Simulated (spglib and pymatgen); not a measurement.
Space group Pbcm (No. 57); a = 6.0564 Å, b = 11.7797 Å, c = 5.3319 Å, α = 90.00°, β = 90.00°, γ = 90.00°

```
atom  site  symmetry       x       y       z
----  ----  --------  ------  ------  ------
Cs      4d       ..m  0.0443  0.8912  0.2500
As      4d       ..m  0.4769  0.1623  0.2500
O       4d       ..m  0.2050  0.1526  0.2500
O       4d       ..m  0.6483  0.0538  0.2500
O       4c       2..  0.5733  0.2500  0.0000
```

Problem. List the strongest reflections for neutron radiation (λ = 1.5401 Å).

Solution. Simulated powder pattern, neutron, λ = 1.5401 Å (kinematic, ideal powder, no thermal factors, coherent scattering alone; the 30 strongest lines at most, above 1 %, up to 2θ = 90°):

```tsv
2θ (°)	d (Å)	I/Imax (%)	hkl
14.61	6.056	43	(100)
21.02	4.222	21	(120)
22.47	3.953	49	(021)
26.90	3.310	100	(121)
31.89	2.803	49	(131)
33.58	2.666	39	(002)
33.81	2.648	16	(140)
34.87	2.570	31	(211)
41.06	2.196	30	(150)
45.86	1.976	45	(042)
50.72	1.798	22	(321)
56.08	1.638	27	(123)
57.96	1.589	25	(341)
58.98	1.564	17	(133)
59.52	1.551	15	(171)
60.45	1.530	25	(162)
62.28	1.489	24	(332)
65.71	1.419	27	(081)
66.06	1.413	16	(430)
68.92	1.361	18	(361)
70.58	1.333	31	(004)
72.10	1.308	41	(412)
72.29	1.306	19	(441)
73.44	1.288	17	(272)
75.30	1.261	27	(182)
76.44	1.245	30	(362)
78.65	1.215	17	(343)
81.87	1.175	19	(511)
85.03	1.139	20	(154)
85.55	1.134	20	(083)
```

The structure is the DFT-relaxed one (GGA, GGA+U or r2SCAN) of Materials Project entry mp-776093. Analysis: spglib and pymatgen, 0.01 Å.
